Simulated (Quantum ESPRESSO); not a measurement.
Sr(AlTe2)2, space group I422 (No. 97):

```xyz
7
Lattice="-4.2032 4.2032 3.3593 4.2032 -4.2032 3.3593 4.2032 4.2032 -3.3593" Properties=species:S:1:pos:R:3 pbc="T T T"
Sr     0.0000     0.0000     0.0000
Al     4.2032     0.0000     0.0000
Al     0.0000     4.2032     0.0000
Te     5.6367    -1.4335     1.6796
Te     1.4335     5.6367     1.6796
Te     2.7696     1.4335     1.6796
Te    -1.4335     2.7696     1.6796
```
The geometry is a computed Materials Project entry, not a measured one. It is Sr(AlTe2)2 in I422; whether this form has been observed was not checked. Stability against distortions was not tested. Forces on the atoms reach 0.18 eV/Å at this level.

| site | Wyckoff letter | site symmetry |
|---|---|---|
| Sr | a | 422 |
| Al | c | 222 |
| Te | j | 2 |

Cores are frozen. Against all-electron runs on small test molecules, this scheme's |Vzz| missed by −7 % on Al. Sr, Te had no test against all-electron runs. Spin–orbit coupling is left out, a limit on Te.

### Question
Where does symmetry force the field gradient to vanish or to be axial, and what does PBE PAW (JTH datasets; density from pw.x of a modified build of Quantum ESPRESSO, gradients reconstructed from it by a script) give?

### Answer
```tsv
site	by symmetry	Vzz (a.u.)	η_Q
Sr	axial, η = 0 (an axis of order 3 or more)	0.174	0.00
Al	η is free	0.044	0.70
Te	η is free	-2.449	0.47
```
